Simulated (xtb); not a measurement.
trifluoroiodomethane (CF₃I), singlet, geometry from GFN2-xTB; GFN1-xTB (xtb).

Here is a job for xtb.
```
$ xtb mol.xyz --gfn 1 --opt --json

# file mol.xyz
5

F     -1.66535810     1.18875203    -0.23640787
C     -1.18219702    -0.02355094    -0.03090795
F     -1.66741670    -0.47662579     1.11129972
F     -1.60546198    -0.81050249    -1.00399960
I      0.97240214     0.01937154     0.02542297
```

**Question.** Write the output that xtb gives for this input, abridged.

**Answer.** 
```
   ID    Z sym.   atoms
    1    9 F      1, 3, 4
    2    6 C      2
    3   53 I      5

           -------------------------------------------------
          |                Calculation Setup                |
           -------------------------------------------------

           -------------------------------------------------
          |                 G F N 1 - x T B                 |
           -------------------------------------------------

          ...................................................
          :                      SETUP                      :
          :.................................................:
          :  # basis functions                  26          :
          :  # atomic orbitals                  25          :
          :  # shells                           11          :
          :  # electrons                        32          :
          :  # halogen bonds                     0          :
          :  max. iterations                   250          :
          :  Hamiltonian                  GFN1-xTB          :
          :  restarted?                      false          :
          :  GBSA solvation                  false          :
          :  PC potential                    false          :
          :  electronic temp.          300.0000000     K    :
          :  accuracy                    1.0000000          :
          :  -> integral cutoff          0.2500000E+02      :
          :  -> integral neglect         0.1000000E-07      :
          :  -> SCF convergence          0.1000000E-05 Eh   :
          :  -> wf. convergence          0.2000000E-04 e    :
          :  Broyden damping             0.4000000          :
          :  net charge                          0          :
          :  unpaired electrons                  0          :
          ...................................................

 iter      E             dE          RMSdq      gap      omega  full diag
   1    -21.2988547 -0.212989E+02  0.671E+00    6.26       0.0  T
   2    -21.4887841 -0.189929E+00  0.433E+00    4.22       1.0  T
   3    -21.5288305 -0.400464E-01  0.219E+00    4.85       1.0  T
   4    -21.5289994 -0.168833E-03  0.404E-01    4.67       1.0  T
   5    -21.5301603 -0.116096E-02  0.787E-02    4.78       1.0  T
   6    -21.5302081 -0.477577E-04  0.981E-04    4.76      45.6  T
   7    -21.5302081  0.600487E-08  0.124E-03    4.76      36.1  T
   8    -21.5302081 -0.937036E-08  0.342E-04    4.76     130.7  T
[...]
         :: total energy             -21.493498606279 Eh    ::
 * total energy  :   -21.4934986 Eh     change        0.1776357E-13 Eh
 * total energy  :   -21.4937501 Eh     change       -0.2514621E-03 Eh
 * total energy  :   -21.4937702 Eh     change       -0.2017693E-04 Eh
 * total energy  :   -21.4937860 Eh     change       -0.1570758E-04 Eh
 * total energy  :   -21.4937862 Eh     change       -0.2165650E-06 Eh
   *** GEOMETRY OPTIMIZATION CONVERGED AFTER 5 ITERATIONS ***
         :: total energy             -21.493786169449 Eh    ::
[...]
        16        2.0000           -0.4681048             -12.7378 (HOMO)
        17                         -0.2903784              -7.9016 (LUMO)
        18                         -0.1217706              -3.3135
        19                         -0.1217706              -3.3135
        20                         -0.1115431              -3.0352
        21                         -0.1115431              -3.0352
        22                          0.0095971               0.2612
        23                          0.0580471               1.5795
        24                          0.0580471               1.5795
        25                          0.1860540               5.0628
      -------------------------------------------------------------
                  HL-Gap            0.1777264 Eh            4.8362 eV
             Fermi-level           -0.3792416 Eh          -10.3197 eV

  Mulliken/CM5 charges         n(s)   n(p)   n(d)
     1F    -0.23214 -0.25543   1.812  5.420  0.000
     2C     0.65080  0.68765   1.034  2.315  0.000
     3F    -0.23214 -0.25543   1.812  5.420  0.000
     4F    -0.23214 -0.25543   1.812  5.420  0.000
     5I     0.04561  0.07865   1.987  4.981 -0.013

Wiberg/Mayer (AO) data.
largest (>0.10) Wiberg bond orders for each atom

 ---------------------------------------------------------------------------
     #   Z sym  total        # sym  WBO       # sym  WBO       # sym  WBO
 ---------------------------------------------------------------------------
     1   9 F    1.087 --     2 C    0.951
     2   6 C    3.751 --     3 F    0.951     1 F    0.951     4 F    0.951
                             5 I    0.898
     3   9 F    1.087 --     2 C    0.951
     4   9 F    1.087 --     2 C    0.951
     5  53 I    1.043 --     2 C    0.898
 ---------------------------------------------------------------------------

Topologies differ in total number of bonds
Writing topology from bond orders to xtbtopo.mol

 dipole moment from electron density (au)
     X       Y       Z
   0.6977   0.0139   0.0182  total (Debye):    1.774

optimized geometry written to: xtbopt.xyz

           -------------------------------------------------
          | TOTAL ENERGY              -21.493786169449 Eh   |
          | GRADIENT NORM               0.000225400085 Eh/α |
          | HOMO-LUMO GAP               4.836180847035 eV   |
           -------------------------------------------------

normal termination of xtb
```
